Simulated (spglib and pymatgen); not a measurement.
# LiYSe$_{2}$ in R-3m

Space group R-3m, hexagonal axes (No. 166); a = b = 4.059 Å, c = 19.362 Å, α = β = 90.00°, γ = 120.00°

| atom | site | symmetry | x | y | z |
|---|---|---|---|---|---|
| Li | 3b | -3m | 0.0000 | 0.0000 | 0.5000 |
| Y | 3a | -3m | 0.0000 | 0.0000 | 0.0000 |
| Se | 6c | 3m | 0.0000 | 0.0000 | 0.2489 |

Q: What layers does a cut along (012) meet, and what is the surface unit cell?

A: Surface mesh 4.059 Å × 6.866 Å, angle 90.0°, area 27.87 Å². The stacking repeats (up to a lateral shift) every 3.304 Å. Layers (atoms within 0.1 Å grouped), per mesh:

```json
[
 {"layer": "1", "height (Å)": "0.01", "atoms": "Se2", "formal charge": "-4", "gap to next (Å)": "1.65"},
 {"layer": "2", "height (Å)": "1.66", "atoms": "Y Li", "formal charge": "+4", "gap to next (Å)": "1.65"}
]
```

With formal charges Li +1, Y +3, Se -2: every repeat unit of whole layers carries a dipole, Tasker type III (polar); the ideal cut needs charge compensation.

Coordinates from mp-15794 of the Materials Project (computed, not measured). By spglib and pymatgen, symprec 0.01 Å.
